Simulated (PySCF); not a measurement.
Gas-phase reaction: WO2Cl2 + 2 Cl ⇌ WOCl4 + O

Energies from PySCF, thermal terms from the rigid-rotor harmonic-oscillator model, ideal gas at 1 bar. † marks an energy on the PBE0/def2-TZVP geometry and frequencies; other levels use their own. MP2 freezes the core. Open shells (unrestricted): Cl (multiplicity 2, electronic degeneracy 6), O (multiplicity 3, electronic degeneracy 9); the rest are closed-shell singlets. Spin-orbit splitting is ignored; it lowers the true energy and changes the entropy of Cl, O. W: scalar-relativistic def2 core potential, no spin-orbit coupling. MP2 isn't extrapolated to the basis-set limit; its ΔH°(298 K) is 82.5 kJ in def2-SVP and 50.4 kJ in def2-TZVPP. The harmonic model lacks anharmonicity and excited electronic states, which grow with temperature; levels with a mode under 35 cm⁻¹ are left out. Soft modes under 120 cm⁻¹ make the harmonic entropy rough for WO2Cl2, WOCl4.

```tsv
level	ΔE electronic, kJ	ΔH°(298 K), kJ	ΔS°(298 K), J/K	ΔG°(800 K), kJ
BLYP/def2-TZVP†	79	77	-130	179
HF/def2-TZVP†	-16	-17	-130	84
MP2/def2-TZVPP†	52	50	-130	152
PBE/def2-SVP	36	35	-129	136
PBE/def2-TZVP†	40	39	-130	141
PBE0/def2-SVP†	15	14	-130	116
ωB97M-V/def2-TZVP†	20	19	-130	121
```
ΔH° is lowest at HF/def2-TZVP† and highest at BLYP/def2-TZVP†. No reference value is set beside these.
